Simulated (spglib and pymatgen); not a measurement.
## YS in Fm-3m

```cif
data_S4Y4
_chemical_formula_sum 'Y4 S4'
_space_group_name_H-M_alt 'Fm-3m'
_space_group_IT_number 225
_space_group_name_Hall '-F 4 2 3'
_cell_length_a 5.52499
_cell_length_b 5.52499
_cell_length_c 5.52499
_cell_angle_alpha 90.000
_cell_angle_beta 90.000
_cell_angle_gamma 90.000
loop_
_atom_site_label
_atom_site_type_symbol
_atom_site_symmetry_multiplicity
_atom_site_Wyckoff_symbol
_atom_site_fract_x
_atom_site_fract_y
_atom_site_fract_z
_atom_site_occupancy
Y1 Y 4 b 0.50000 0.50000 0.50000 1
S1 S 4 a 0.00000 0.00000 0.00000 1
```

Q: Do the factor-group analysis of the Γ-point phonons.

A: Point group m-3m, 2 atoms in the primitive cell, 6 modes. Γ = 2T1u. Acoustic: T1u. IR active: T1u. Raman active: none. Silent: none. (Labels as in phonopy's character tables, standard setting.)

Structure: Materials Project mp-1534, relaxed with DFT. Worked out with spglib and pymatgen to 0.01 Å.
